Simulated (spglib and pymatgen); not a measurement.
Space group I4₁/acd, origin choice 1 (No. 142); a = b = 10.975 Å, c = 17.863 Å, α = β = γ = 90.00°

```csv
atom,site,symmetry,x,y,z
Rb,16e,.2.,0.2500,0.1432,0.1250
Rb,16f,..2,0.1209,0.1209,0.7500
Si,32g,1,0.0586,0.4063,0.2025
```

List the spots of the zero-order Laue zone for the beam along [011].

one of each Friedel pair, out to 0.49 1/Å (kinematic intensities, thin crystal, no double diffraction; above 0.5 % of the strongest):

```json
[
 {"hkl": "200", "g (1/Å)": "0.182", "d (Å)": "5.487", "I (%)": "1.8"},
 {"hkl": "2 1 -1", "g (1/Å)": "0.211", "d (Å)": "4.733", "I (%)": "0.6"},
 {"hkl": "2 -1 1", "g (1/Å)": "0.211", "d (Å)": "4.733", "I (%)": "0.6"},
 {"hkl": "0 2 -2", "g (1/Å)": "0.214", "d (Å)": "4.676", "I (%)": "8.5"},
 {"hkl": "400", "g (1/Å)": "0.364", "d (Å)": "2.744", "I (%)": "100"},
 {"hkl": "2 3 -3", "g (1/Å)": "0.369", "d (Å)": "2.710", "I (%)": "8.5"},
 {"hkl": "2 -3 3", "g (1/Å)": "0.369", "d (Å)": "2.710", "I (%)": "8.5"},
 {"hkl": "4 1 -1", "g (1/Å)": "0.380", "d (Å)": "2.633", "I (%)": "3.5"},
 {"hkl": "4 -1 1", "g (1/Å)": "0.380", "d (Å)": "2.633", "I (%)": "3.5"},
 {"hkl": "4 2 -2", "g (1/Å)": "0.423", "d (Å)": "2.366", "I (%)": "7.1"},
 {"hkl": "4 -2 2", "g (1/Å)": "0.423", "d (Å)": "2.366", "I (%)": "7.1"},
 {"hkl": "0 4 -4", "g (1/Å)": "0.428", "d (Å)": "2.338", "I (%)": "63"},
 {"hkl": "2 4 -4", "g (1/Å)": "0.465", "d (Å)": "2.151", "I (%)": "9.3"},
 {"hkl": "2 -4 4", "g (1/Å)": "0.465", "d (Å)": "2.151", "I (%)": "9.3"},
 {"hkl": "4 3 -3", "g (1/Å)": "0.486", "d (Å)": "2.059", "I (%)": "2.7"},
 {"hkl": "4 -3 3", "g (1/Å)": "0.486", "d (Å)": "2.059", "I (%)": "2.7"}
]
```

Structure: Materials Project mp-1200287, relaxed with DFT. By spglib and pymatgen, symprec 0.01 Å.
